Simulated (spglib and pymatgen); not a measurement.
## Ni₂₁(GeB₃)₂: one structure

```
CELL_PARAMETERS angstrom
      0.00000     5.18710     5.18710
      5.18710     0.00000     5.18710
      5.18710     5.18710     0.00000
ATOMIC_POSITIONS crystal
  Ni 0.33676 0.00000 0.00000
  Ni 0.66324 0.00000 0.00000
  Ni 0.33676 0.00000 0.66324
  Ni 0.66324 0.00000 0.33676
  Ni 0.00000 0.33676 0.66324
  Ni 0.00000 0.66324 0.33676
  Ni 0.00000 0.33676 0.00000
  Ni 0.00000 0.66324 0.00000
  Ni 0.66324 0.33676 0.00000
  Ni 0.33676 0.66324 0.00000
  Ni 0.00000 0.00000 0.33676
  Ni 0.00000 0.00000 0.66324
  Ni 0.38084 0.38084 0.38084
  Ni 0.61916 0.61916 0.61916
  Ni 0.14252 0.61916 0.61916
  Ni 0.85748 0.38084 0.38084
  Ni 0.38084 0.38084 0.85748
  Ni 0.61916 0.61916 0.14252
  Ni 0.61916 0.14252 0.61916
  Ni 0.38084 0.85748 0.38084
  Ni 0.00000 0.00000 0.00000
  Ge 0.25000 0.25000 0.25000
  Ge 0.75000 0.75000 0.75000
  B  0.72642 0.27358 0.27358
  B  0.27358 0.72642 0.72642
  B  0.27358 0.72642 0.27358
  B  0.72642 0.27358 0.72642
  B  0.27358 0.27358 0.72642
  B  0.72642 0.72642 0.27358
```

Problem. Write the same structure as an XYZ file.

Solution. 
```xyz
29
Lattice="0.0000 5.1871 5.1871 5.1871 0.0000 5.1871 5.1871 5.1871 0.0000" Properties=species:S:1:pos:R:3 pbc="T T T"
Ni     0.0000     1.7468     1.7468
Ni     0.0000     3.4403     3.4403
Ni     3.4403     5.1871     1.7468
Ni     1.7468     5.1871     3.4403
Ni     5.1871     3.4403     1.7468
Ni     5.1871     1.7468     3.4403
Ni     1.7468     0.0000     1.7468
Ni     3.4403     0.0000     3.4403
Ni     1.7468     3.4403     5.1871
Ni     3.4403     1.7468     5.1871
Ni     1.7468     1.7468     0.0000
Ni     3.4403     3.4403     0.0000
Ni     3.9509     3.9509     3.9509
Ni     6.4233     6.4233     6.4233
Ni     6.4233     3.9509     3.9509
Ni     3.9509     6.4233     6.4233
Ni     6.4233     6.4233     3.9509
Ni     3.9509     3.9509     6.4233
Ni     3.9509     6.4233     3.9509
Ni     6.4233     3.9509     6.4233
Ni     0.0000     0.0000     0.0000
Ge     2.5935     2.5935     2.5935
Ge     7.7806     7.7806     7.7806
B      2.8382     5.1871     5.1871
B      7.5360     5.1871     5.1871
B      5.1871     2.8382     5.1871
B      5.1871     7.5360     5.1871
B      5.1871     5.1871     2.8382
B      5.1871     5.1871     7.5360
```

Coordinates from mp-1209988 of the Materials Project (computed, not measured). Analysis: spglib and pymatgen, 0.01 Å.
